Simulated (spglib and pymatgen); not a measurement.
NaAlBr4: one structure

Space group Pnma (No. 62); a = 13.8099 Å, b = 7.5219 Å, c = 7.5243 Å, α = β = γ = 90.00°

```tsv
atom	site	symmetry	x	y	z
Na	4c	.m.	0.1542	0.2500	0.4522
Al	4c	.m.	0.3994	0.2500	0.2005
Br	4c	.m.	0.0535	0.7500	0.4061
Br	8d	1	0.3019	0.0058	0.2609
Br	4c	.m.	0.0355	0.2500	0.1255
```

Task: Treat the ions as point charges Na +1, Al +3, Br -1: what are the Madelung potentials and the lattice sum per formula unit?

Result: Ewald energy -56.82 eV per NaAlBr4 (-5482 kJ/mol). Potentials: Na (4c) -7.37 V, Al (4c) -22.06 V, Br (4c at 0.054, 0.750, 0.406) 10.66 V, Br (8d) 9.91 V, Br (4c at 0.036, 0.250, 0.126) 9.62 V (zero of potential: the cell average). This is the point-charge term alone, without repulsion, polarisation or covalency.

Structure: Materials Project mp-1210155, relaxed with DFT. By spglib and pymatgen, symprec 0.01 Å.
